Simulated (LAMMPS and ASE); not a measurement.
Interatomic potentials scored against PBE on 5 thermal frames of Ge (diamond structure), 64 atoms, from DFT MD at 910 K and 0 GPa (started from the crystal; by its diffusion the run was solid).

Reference: DFT, PBE, plane waves, the unnamed code's default PAW set, run with the unnamed code at one k-point, whose own sampling error enters the misses (most for metals); rms force 0.76 eV/Å, static pressure -0.7 GPa, which carries the basis error of a finite cutoff. Potentials ran in LAMMPS and ASE. The MPtrj networks were trained on PBE and PBE+U, and their training set holds relaxations of crystals, many of these compositions among them. Potentials trained on another functional, or fitted to measurement, also carry the gap between that and the reference.

- Ge.tersoff: classical MD, LAMMPS pair style tersoff, file Ge.tersoff
- SNAP Ge_Zuo_JPCA2020.snap: classical MD, LAMMPS pair style snap, file Ge_Zuo_JPCA2020.snap
- SiCGe.tersoff-Si(D)-Ge: classical MD, LAMMPS pair style tersoff, file SiCGe.tersoff (SiCGe.tersoff-Si(D)-Ge)
- CHGNet 0.3.0: CHGNet 0.3.0, trained on MPtrj (PBE and PBE+U)
- SNAP Ge_Zuo_JPCA2020.quadratic.snap: classical MD, LAMMPS pair style snap, file Ge_Zuo_JPCA2020.quadratic.snap
- CHGNet r2SCAN: CHGNet transfer-learned on r2SCAN data
- fitted Lennard-Jones: Lennard-Jones 12-6 pair potential, with sigma and epsilon fitted to these very forces
- SevenNet-l3i5: SevenNet-l3i5, trained on MPtrj
- SevenNet-0: SevenNet-0, trained on MPtrj

```csv
potential,force RMSE (eV/Å),RMSE over rms force,force correlation,relative energy RMSE (meV/atom),static pressure miss (GPa)
SevenNet-l3i5,0.13,0.17,0.99,2.8,-2.7
SevenNet-0,0.21,0.27,0.99,2.0,-1.8
SNAP Ge_Zuo_JPCA2020.quadratic.snap,0.22,0.30,0.98,4.1,+0.7
SNAP Ge_Zuo_JPCA2020.snap,0.24,0.31,0.96,5.0,-0.1
CHGNet 0.3.0,0.37,0.49,0.96,2.5,-1.9
fitted Lennard-Jones,0.39,0.51,0.86,4.5,-6.3
CHGNet r2SCAN,0.54,0.71,0.87,3.1,-3.8
SiCGe.tersoff-Si(D)-Ge,1.1,1.44,0.82,16,-6.8
Ge.tersoff,1.2,1.57,0.78,17,-10.2
```

Caution: the potential Ge.tersoff is fitted to germanene, a single layer, and not to bulk or liquid Ge.
